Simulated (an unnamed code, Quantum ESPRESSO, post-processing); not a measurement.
# Screening and band shifts of Sc2NOF MXene, 1 layer, part 2 of 2

How does Sc2NOF MXene, 1 layer respond to a gate-like field without added charge?

Quantum ESPRESSO 7.5; plane-wave DFT, PBE, GBRV ultrasoft pseudopotentials; geometry and cross-check by the unnamed code with PAW datasets.

So far. Step 13 (Band structure: field -0.2 V/Å): Along this path the valence top lies at Γ and the conduction bottom at M. Step 14 (Density by pp.x): The density integrates to 40.000 electrons, as the 40 of the input ask.

## Step 17: Polarisability from the dipole between 0 and 0.1 V/A

Numbers from this step:

* change of slope in the vacuum: 0.10000 eV/Å
* polarisability a cell: 3.523 Å³
* sheet polarisability 4πα/A: 4.873 Å

Table of change of the potential energy, second field less first by z:

z (Å), change of the potential energy, second field less first (eV) and a bar from the least value:
```
      0.0     -0.428 #######
      0.5     -0.799 
      1.0     -0.749 #
      1.5     -0.699 ##
      2.0     -0.649 ###
      2.5     -0.599 ####
      3.0     -0.549 #####
      3.5     -0.499 ######
      4.0     -0.449 #######
      4.5     -0.399 ########
      5.0     -0.350 #########
      5.5     -0.300 ##########
      6.0     -0.250 ###########
      6.5     -0.200 ############
      7.0     -0.152 ############
      7.5     -0.108 #############
      8.0     -0.073 ##############
      8.5     -0.049 ##############
      9.0     -0.031 ###############
      9.5     -0.016 ###############
     10.0     -0.007 ###############
     10.5     -0.003 ###############
     11.0      0.001 ###############
     11.5      0.008 ################
     12.0      0.020 ################
     12.5      0.028 ################
     13.0      0.036 ################
     13.5      0.051 ################
     14.0      0.078 #################
     14.5      0.118 ##################
     15.0      0.165 ###################
     15.5      0.214 ###################
     16.0      0.263 ####################
     16.5      0.313 #####################
     17.0      0.363 ######################
     17.5      0.413 #######################
     18.0      0.463 ########################
     18.5      0.513 #########################
     19.0      0.563 ##########################
     19.5      0.613 ###########################
     20.0      0.663 ############################
     20.5      0.713 #############################
     21.0      0.763 ##############################
     21.5      0.034 ################
```

## Step 18: Dipole against field

Table of dipole along the normal, dipole moment by applied field:

| applied field (V/Å) | dipole along the normal, dipole moment (e·Å) |
| --- | --- |
| -0.200 | -0.0927 |
| 0.000 | -0.0437 |
| 0.100 | -0.0192 |
| 0.200 | 0.00529 |

## Step 19: Cross-check with the unnamed code: field 0.1 V/Å

As a check, the same structure is run in the unnamed code.

Level of this step: plane-wave DFT, PBE, unnamed-code PAW (unnamed code).

Contents of input.yaml:

```yaml
crystal:
  lattice:
    - [3.2387885925, 0.0, 0.0]
    - [-1.6193942963, 2.8048731986, 0.0]
    - [0.0, 0.0, 21.7509642334]
  atoms:
    - { symbol: F, position: [0.3333333333, 0.6666666667, 0.389296549] }
    - { symbol: Sc, position: [0.6666666667, 0.3333333333, 0.4436498458] }
    - { symbol: "N", position: [0.0, 0.0, 0.491598933] }
    - { symbol: Sc, position: [0.3333333333, 0.6666666667, 0.5651228964] }
    - { symbol: O, position: [0.6666666667, 0.3333333333, 0.5985581914] }
kpoints:
  mp_grid: { grid: [12, 12, 1] }
hamiltonian:
  xc: pbe
scf:
  occupations: { method: fermi_dirac, width: 0.054 }
  convergence: { dr2_threshold: 1.0e-09 }
efield:
  axis: 3
  dipole_correction: true
  ramp_position: 0.97
  ramp_width: 0.04
  amplitude: 0.1
output:
  write_potential: true
  write_density: true
  volumetric_format: npy
```

On the command line:

```bash
$ dft run input.yaml --threads 4 --pin off --max-ram 8192MiB --backend cpu --events-out ev --progress --plain --runs-dir out
```

Run time: 3.5 s. Hardware: 4 threads of Arm Neoverse V2, shared host; peak memory 0.48 GiB.

Numbers from this step:

| Quantity | Value |
| --- | --- |
| free energy | -6040.5465 eV |
| Fermi energy | -0.4933 eV |
| gap by band count | 3.649 eV |
| dipole along the normal | -0.02059 e·Å |

At 0.1 V/Å the unnamed code's dipole is -0.0206 e Å against -0.0192 from pw.x.

## Step 20: Cross-check with the unnamed code: field -0.1 V/Å

input.yaml, as its differences from the input of step 19:

```diff
@@ -23,3 +23,3 @@
   ramp_width: 0.04
-  amplitude: 0.1
+  amplitude: -0.1
 output:
```

Elapsed: 3.5 s, on 4 threads; peak memory 0.48 GiB.

Read from the output:

* free energy: -6040.5555 eV
* Fermi energy: -0.5366 eV
* gap by band count: 3.652 eV
* dipole along the normal: -0.06964 e·Å

## Step 21: Dipole against field, the unnamed code

Dipole along the normal, dipole moment against applied field:

| applied field (V/Å) | dipole along the normal, dipole moment (e·Å) |
| --- | --- |
| -0.1000 | -0.0696 |
| 0.0000 | -0.0452 |
| 0.1000 | -0.0206 |

## Step 22: Ground state, with smearing = mp, degauss = 0.05, ecutwfc = 20 and ecutrho = 100

A sensitivity test on the input.

Level of this step: plane-wave DFT, PBE, GBRV ultrasoft pseudopotentials (Quantum ESPRESSO 7.5).

Contents of f1.w0.in:

```
&control
  prefix = 'f1.w0'
  outdir = './out'
  pseudo_dir = './pseudo'
  calculation = 'scf'
  tprnfor = .true.
  tefield = .true.
  dipfield = .true.
/
&system
  ibrav = 0
  nat = 5
  ntyp = 4
  ecutwfc = 20
  ecutrho = 100
  occupations = 'smearing'
  smearing = 'mp'
  degauss = 0.05
  edir = 3
  emaxpos = 0.97
  eopreg = 0.04
  eamp = 0.00194469
/
&electrons
  conv_thr = 1e-09
  mixing_beta = 0.4
  electron_maxstep = 120
  mixing_mode = 'plain'
/
ATOMIC_SPECIES
  F   18.9984  f_pbe_v1.4.uspp.F.UPF
  Sc  44.9559  sc_pbe_v1.uspp.F.UPF
  N   14.0070  n_pbe_v1.2.uspp.F.UPF
  O   15.9990  o_pbe_v1.2.uspp.F.UPF
CELL_PARAMETERS angstrom
  3.23878859254119 0.00000000000000 0.00000000000000
  -1.61939429627059 2.80487319862792 0.00000000000000
  0.00000000000000 0.00000000000000 21.75096423340000
ATOMIC_POSITIONS crystal
  F   0.333333333333 0.666666666667 0.389296549012
  Sc  0.666666666667 0.333333333333 0.443649845820
  N   -0.000000000000 -0.000000000000 0.491598933042
  Sc  0.333333333333 0.666666666667 0.565122896388
  O   0.666666666667 0.333333333333 0.598558191438
K_POINTS automatic
  12 12 1 0 0 0
```

On the command line:

```bash
$ OMP_NUM_THREADS=1 mpirun -n 4 pw.x -nk 4 -in f1.w0.in > f1.w0.out
```

The changed values were drawn from a wide range, not chosen for quality; the comparison shows what they did here together.

Beside the run it was changed from:

| quantity | this run | unchanged run | difference |
| --- | --- | --- | --- |
| dipole along the normal (e·Å) | -0.01382 | -0.01922 | 0.0054 |
| free energy (eV) | -3942.471 | -3951.924 | 9.5 |
| SCF iterations | 15 | 9 |  |

The free energy moves by +1.9e+03 meV an atom.

This run starts from superposed atoms, the unchanged one from a saved density, so their iteration counts don't compare.

The physical values in this table move by up to 28 %.

## Step 23: Ground state, with degauss = 0.1

One more run, with a changed input.

Contents of f1.bad.in:

```
&control
  prefix = 'f1.bad'
  outdir = './out'
  pseudo_dir = './pseudo'
  calculation = 'scf'
  tprnfor = .true.
  tefield = .true.
  dipfield = .true.
/
&system
  ibrav = 0
  nat = 5
  ntyp = 4
  ecutwfc = 40
  ecutrho = 200
  occupations = 'smearing'
  smearing = 'fd'
  degauss = 0.1
  edir = 3
  emaxpos = 0.97
  eopreg = 0.04
  eamp = 0.00194469
/
&electrons
  conv_thr = 1e-09
  mixing_beta = 0.4
  electron_maxstep = 60
  mixing_mode = 'plain'
/
ATOMIC_SPECIES
  F   18.9984  f_pbe_v1.4.uspp.F.UPF
  Sc  44.9559  sc_pbe_v1.uspp.F.UPF
  N   14.0070  n_pbe_v1.2.uspp.F.UPF
  O   15.9990  o_pbe_v1.2.uspp.F.UPF
CELL_PARAMETERS angstrom
  3.23878859254119 0.00000000000000 0.00000000000000
  -1.61939429627059 2.80487319862792 0.00000000000000
  0.00000000000000 0.00000000000000 21.75096423340000
ATOMIC_POSITIONS crystal
  F   0.333333333333 0.666666666667 0.389296549012
  Sc  0.666666666667 0.333333333333 0.443649845820
  N   -0.000000000000 -0.000000000000 0.491598933042
  Sc  0.333333333333 0.666666666667 0.565122896388
  O   0.666666666667 0.333333333333 0.598558191438
K_POINTS automatic
  12 12 1 0 0 0
```

On the command line:

```bash
$ OMP_NUM_THREADS=1 mpirun -n 4 pw.x -nk 4 -in f1.bad.in > f1.bad.out
```

Residual by cycle:

cycle, log10 residual and a bar from the least value:
```
        1        0.2 #############################
        2        0.6 ##############################
        4       -1.0 #########################
        5       -1.6 #######################
        6       -2.3 #####################
        8       -2.9 ###################
        9       -3.5 ##################
       11       -5.4 ############
       12       -5.8 ###########
       13       -6.4 #########
       15       -8.3 ###
       16       -9.2
```

The SCF loop closed, but a setting was changed on purpose, so the numbers serve as a test and not as the result.

The fault put into the input: a smearing typed in eV where Ry are read (system.degauss = 0.1).

Beside the run it was changed from:

| quantity | this run | unchanged run | difference |
| --- | --- | --- | --- |
| dipole along the normal (e·Å) | 0.03802 | -0.01922 | 0.057 |
| free energy (eV) | -3954.708 | -3951.924 | -2.8 |
| SCF iterations | 16 | 9 |  |

The free energy moves by -5.6e+02 meV an atom.

This run starts from superposed atoms, the unchanged one from a saved density, so their iteration counts don't compare.

The free energy holds the smearing's entropy term, so it moves with degauss by construction.

The physical values in this table move by up to 3e+02 %.

## Step 24: The arithmetic

α = Δp/E = (-0.01922 − (-0.04368)) e Å / 0.1 V/Å = 0.2446 e Å²/V; times e/(4πε₀) = 14.40 V Å this is 3.523 Å³. With A = 9.084 Å², 4πα/A = 4.873 Å.

## Step 25: What came out

- polarisability along the normal, a cell: 3.52 Å³
- sheet polarisability 4πα/A: 4.87 Å
- dipole without a field: -0.0437 e·Å
- Kohn-Sham ionisation potential, upper face: 7.51 eV
- gap along the path at 0 V/Å: 3.65 eV
- gap along the path at 0.2 V/Å: 3.65 eV
- gap along the path at -0.2 V/Å: 3.65 eV

What this shows: The sheet answers a field with a polarisability of 3.52 Å³ a cell, or 4πα/A = 4.87 Å (PBE, GBRV ultrasoft). In pw.x the dipole follows the field linearly over the range tried. A perfect conductor 4.87 Å thick would screen alike; the outer atoms lie 4.55 Å apart. At 0.1 V/Å the sheet takes 0.487 eV off the potential drop. At 0.2 V/Å the gap along the path is unchanged within 0.01 eV. Quantum ESPRESSO and the unnamed code give 3.523 and 3.531 Å³ for the polarisability (pw.x from 0 and 0.1 V/Å, the unnamed code from ±0.1 V/Å), which agree. The ions stay at their zero-field places, so this is the electrons' response alone. Semilocal gaps are too small, and in strong fields empty levels can belong to the vacuum.

[Logs are printed without paths, hosts, clocks, repeated set-up lines and the standing remarks that a program may print on its own settings, such as how far it seeks lower states.]

[Hosts, paths, dates, database ids (printed as entryN), source tags and the programs' standing remarks are cut or masked in the printed files.]

[Maps of the electrostatic potential energy from the unnamed code leave out the sawtooth potential of an applied field or a dipole correction, so their vacuum need not be flat; planar profiles and work functions include it.]
